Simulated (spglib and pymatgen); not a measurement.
Space group I4₁/amd, origin choice 1 (No. 141); a = 4.7700 Å, b = 4.7700 Å, c = 11.1402 Å, α = 90.00°, β = 90.00°, γ = 90.00°

```tsv
atom	site	symmetry	x	y	z
Na	4b	-4m2	0.0000	0.0000	0.5000
Pr	4a	-4m2	0.0000	0.0000	0.0000
O	8e	2mm.	0.0000	0.0000	0.2184
```

In the conventional cell, repeated periodically, the Pr atom at (0.0000, 0.0000, 0.0000) of the first cell is replaced by Sc; no atom relaxes.

Give the symmetry of the changed crystal and its independent sites.

Tetragonal, point group -42m (order 8, from 16), Pearson symbol tP16. (No energy is implied.) Sites in one of the equivalent settings:

Space group P-4m2 (No. 115); a = b = 4.7700 Å, c = 11.1402 Å, α = β = γ = 90.00°

```csv
atom,site,symmetry,x,y,z
Na,1b,-4m2,0.5000,0.5000,0.0000
Na,2g,2mm.,0.5000,0.0000,0.2500
Pr,2g,2mm.,0.0000,0.5000,0.2500
Sc,1a,-4m2,0.0000,0.0000,0.0000
O,2f,2mm.,0.5000,0.5000,0.2816
O,2g,2mm.,0.0000,0.5000,0.0316
O,2g,2mm.,0.0000,0.5000,0.4684
O,2e,2mm.,0.0000,0.0000,0.2184
Na,1d,-4m2,0.0000,0.0000,0.5000
Pr,1c,-4m2,0.5000,0.5000,0.5000
```

Structure: Materials Project mp-8470, relaxed with DFT. Worked out with spglib and pymatgen to 0.01 Å.
